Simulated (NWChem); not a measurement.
CH6O2Si2; SMILES [SiH3]C1O[SiH2]O1

```xyz
11

Si    -0.2042     1.9721     0.0000
C      0.6905     0.2769     0.0000
O      0.2718    -0.5341    -1.1082
Si    -0.3078    -1.6723     0.0000
O      0.2718    -0.5341     1.1082
H     -1.6731     1.7081     0.0000
H      0.1794     2.7444     1.2190
H      0.1794     2.7444    -1.2190
H      1.7942     0.3744     0.0000
H      0.3928    -2.9862     0.0000
H     -1.7810    -1.8799     0.0000
```
Atoms are numbered in this order, from 1.

Program: NWChem. Structure relaxed at the PBE0/def2-SVP level. Level: PBE0/def2-SVP with SMD (1 M gas to 1 M solution), gas-phase geometry. Reactions with the solvent are ignored.

**Question.** Order these by “cavity-dispersion-structure term (kcal/mol)”, lowest first: water; N,N-dimethylformamide; acetonitrile.

**Answer.** N,N-dimethylformamide (-0.6), acetonitrile (-0.1), water (3.1)
